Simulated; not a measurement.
The lowest singlet and triplet of C2H4 (SMILES [CH]C); geometries from B3LYP-D3(BJ)/def2-TZVP, each state relaxed from the structure named, with no frequency check.
Singlet at the triplet's geometry (charge 0, multiplicity 1):
| atom | x (Å) | y (Å) | z (Å) |
|---|---|---|---|
| C | 0.7933 | -0.2888 | -0.1091 |
| C | -0.5941 | 0.1385 | 0.0437 |
| H | 1.7528 | 0.1411 | 0.1400 |
| H | -0.8648 | 0.2982 | 1.0975 |
| H | -1.2831 | -0.6138 | -0.3522 |
| H | -0.8003 | 1.0760 | -0.4929 |

A positive gap puts the triplet lower; no zero-point energy. R- takes a restricted singlet. U- takes an unrestricted singlet (broken symmetry where lower, unprojected). The triplet is unrestricted in single-reference levels.

Cores are frozen in the correlated methods.

Programs: an electronic-structure code (Gaussian basis) for Hartree–Fock, density functionals and correlated methods. Values without a source in brackets are computed.

Problem. One of these levels gives 8.91 kcal/mol for the gap E(singlet) − E(triplet), vertical, at the triplet's geometry. Name it.
(A) R-MP2/cc-pVDZ
(B) U-BHLYP/def2-TZVPP (spin-contaminated)
(C) U-r2SCAN/def2-TZVPP (spin-contaminated)
(D) U-SVWN5/def2-TZVPP (spin-contaminated)

Solution. D, U-SVWN5/def2-TZVPP (spin-contaminated). The others give 7.65 (U-r2SCAN/def2-TZVPP (spin-contaminated)), 6.67 (U-BHLYP/def2-TZVPP (spin-contaminated)), 26.18 (R-MP2/cc-pVDZ)

Doubts at one or more of the structures used: a restricted determinant that unrestricted orbitals would lower (R-MP2/cc-pVDZ).

The program is a code for electronic structure.
